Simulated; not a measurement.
Breaking a bond: NaH, singlet.

Levels of theory: RKS-PBE = restricted PBE/def2-SVP; UKS-PBE = unrestricted PBE/def2-SVP; UKS-PBE0 = unnamed code with unrestricted PBE0/def2-SVP; FCI = full CI/def2-SVP, frozen core.

Energies relative to the lowest point of each curve near equilibrium, in kJ/mol; the last columns give the error against full CI:

```tsv
R / Å	RKS-PBE	UKS-PBE	UKS-PBE0	FCI	RKS-PBE − FCI	UKS-PBE − FCI	UKS-PBE0 − FCI
1.43	84.1	84.1	85.5	95.4	-11.2	-11.2	-9.9
1.53	45.5	45.5	46.0	52.6	-7.1	-7.1	-6.6
1.63	21.2	21.2	21.3	25.5	-4.3	-4.3	-4.2
1.68	13.2	13.2	13.2	16.4	-3.2	-3.2	-3.3
1.76	4.8	4.8	4.7	6.7	-1.9	-1.9	-2.0
1.81	1.8	1.8	1.7	3.0	-1.2	-1.2	-1.3
1.89	0.0	0.0	0.0	0.2	-0.2	-0.2	-0.2
1.93	0.2	0.2	0.3	0.0	0.2	0.2	0.3
2.02	2.9	2.9	3.2	1.8	1.1	1.1	1.4
2.04	3.8	3.8	4.2	2.6	1.2	1.2	1.6
2.21	15.5	15.5	16.8	13.0	2.5	2.5	3.7
2.38	31.5	31.5	34.0	28.1	3.4	3.4	5.9
2.54	48.4	48.4	52.3	44.2	4.2	4.2	8.1
2.84	81.1	81.1	87.1	75.1	6.1	6.1	12.0
3.10	107.9	106.1	111.4	99.3	8.6	6.8	12.1
3.45	139.8	131.3	135.1	125.2	14.6	6.2	9.9
3.79	165.6	148.3	150.3	141.9	23.6	6.4	8.4
4.15	187.7	160.6	160.3	152.2	35.5	8.4	8.1
4.62	209.8	170.5	166.4	158.6	51.2	11.9	7.8
5.14	227.0	175.8	168.0	161.4	65.6	14.4	6.6
5.70	239.2	176.3	168.5	162.5	76.8	13.8	6.0
6.68	250.9	176.5	168.6	162.9	88.0	13.6	5.7
7.65	256.2	176.5	168.6	163.0	93.2	13.6	5.7
```

RKS-PBE is furthest from FCI at 7.65 (93.2 kJ/mol, above); its mean absolute error over the points is 22.0 kJ/mol.

UKS-PBE is furthest from FCI at 5.14 (14.4 kJ/mol, above); its mean absolute error over the points is 6.2 kJ/mol.

UKS-PBE0 is furthest from FCI at 3.10 (12.1 kJ/mol, above); its mean absolute error over the points is 5.7 kJ/mol.

The restricted form behind RKS-PBE keeps the bonding electrons paired and can't separate into open-shell fragments. The unrestricted determinant behind UKS-PBE is spin-contaminated at 3.10 to 7.65 Å (<S²> up to 1.0, against 0.00 for a pure singlet). The unrestricted determinant behind UKS-PBE0 is spin-contaminated at 2.84 to 7.65 Å (<S²> up to 1.0, against 0.00 for a pure singlet).
